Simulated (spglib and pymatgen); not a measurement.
## YbCo3P2: one structure

This cell was written in a non-standard basis with a shifted origin.

```
CELL_PARAMETERS angstrom
      0.00000   -10.54116     0.00000
      3.70045    10.54116    12.12426
      0.00000   -10.54116    12.12426
ATOMIC_POSITIONS crystal
  Co 0.79052 0.55511 0.55812
  Co 0.72362 0.55511 0.00532
  Co 0.50122 0.05511 0.64562
  Co 0.26662 0.55511 0.28382
  Co 0.79592 0.55511 0.72012
  Co 0.46112 0.55511 0.72012
  Co 0.30672 0.05511 0.20932
  Co 0.33402 0.55511 0.01462
  Co 0.97192 0.05511 0.20932
  Co 0.86302 0.55511 0.28382
  Co 0.62052 0.05511 0.22812
  Co 0.97732 0.05511 0.37132
  Co 0.90482 0.05511 0.64562
  Co 0.04422 0.05511 0.92412
  Co 0.14732 0.55511 0.70132
  Co 0.80482 0.05511 0.92412
  Co 0.96302 0.55511 0.00532
  Co 0.43382 0.05511 0.91482
  P  0.97592 0.55511 0.37272
  P  0.87372 0.55511 0.82172
  P  0.18012 0.55511 0.82172
  P  0.51562 0.55511 0.83302
  P  0.58772 0.05511 0.10772
  P  0.25222 0.05511 0.09642
  P  0.44332 0.55511 0.09762
  P  0.79192 0.05511 0.55672
  P  0.70912 0.05511 0.83182
  P  0.32452 0.05511 0.83182
  P  0.05872 0.55511 0.09762
  P  0.89412 0.05511 0.10772
  Yb 0.15932 0.55511 0.50902
  Yb 0.15962 0.05511 0.68902
  Yb 0.51992 0.55511 0.50902
  Yb 0.60852 0.05511 0.42042
  Yb 0.24792 0.05511 0.42042
  Yb 0.60822 0.55511 0.24042
```

Problem. Reduce this cell to its standard setting and name the space group.

Solution. Orthorhombic, point group mmm, Pearson symbol oP36; the primitive cell holds 36 atoms. Sites, in one of the equivalent choices of origin:

Space group Pmmn, origin choice 1 (No. 59); a = 3.7005 Å, b = 10.5412 Å, c = 12.1243 Å, α = 90.00°, β = 90.00°, γ = 90.00°

```
atom  site  symmetry       x       y       z
----  ----  --------  ------  ------  ------
Yb      2b       mm2  0.5000  0.0000  0.4743
Yb      4e       m..  0.5000  0.1803  0.2057
Co      2a       mm2  0.0000  0.0000  0.8434
Co      2a       mm2  0.0000  0.0000  0.2999
Co      2b       mm2  0.5000  0.0000  0.0134
Co      4e       m..  0.0000  0.1674  0.0054
Co      4e       m..  0.0000  0.2018  0.5691
Co      4e       m..  0.0000  0.3803  0.2906
P       2a       mm2  0.0000  0.0000  0.1183
P       2a       mm2  0.0000  0.0000  0.6580
P       4e       m..  0.0000  0.1923  0.3829
P       4e       m..  0.0000  0.3468  0.1070
```

Structure: Materials Project mp-1203041, relaxed with DFT. (spglib and pymatgen; tolerance 0.01 Å.)
